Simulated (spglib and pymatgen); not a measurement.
Simulated powder pattern, Cu Kα1, λ = 1.54056 Å (kinematic, ideal powder, no thermal factors, no anomalous dispersion; the 14 strongest lines at most, above 1 %, up to 2θ = 90°):

| 2θ (°) | I/Imax (%) |
|---|---|
| 26.88 | 17 |
| 28.66 | 14 |
| 35.81 | 46 |
| 36.20 | 33 |
| 39.69 | 100 |
| 40.80 | 35 |
| 41.15 | 73 |
| 59.34 | 22 |
| 63.55 | 11 |
| 64.06 | 25 |
| 64.35 | 18 |
| 66.30 | 21 |
| 80.86 | 15 |
| 83.98 | 9.9 |

**Question.** Pick the candidate that matches the pattern.
A) GeSe, Fm-3m (No. 225), a = b = c = 5.6169 Å, α = β = γ = 90.00°
B) Ta7S12, C2/m (No. 12), a = 5.7575 Å, b = 9.9745 Å, c = 12.8005 Å, α = γ = 90.00°, β = 98.62°
C) Ge3N4, P31c (No. 159), a = b = 8.2234 Å, c = 5.9460 Å, α = β = 90.00°, γ = 120.00°
D) Ta5Ge3, P6₃/mcm (No. 193), a = b = 7.6546 Å, c = 5.3466 Å, α = β = 90.00°, γ = 120.00°

**Answer.** D, Ta5Ge3, P6₃/mcm (No. 193), a = b = 7.6546 Å, c = 5.3466 Å, α = β = 90.00°, γ = 120.00°

Other candidates: GeSe, DFT-relaxed, Materials Project mp-10759; Ta7S12, DFT-relaxed, Materials Project mp-1218055; Ge3N4, DFT-relaxed, Materials Project mp-672289.

Structure: Materials Project mp-17013, relaxed with DFT. Worked out with spglib and pymatgen to 0.01 Å.
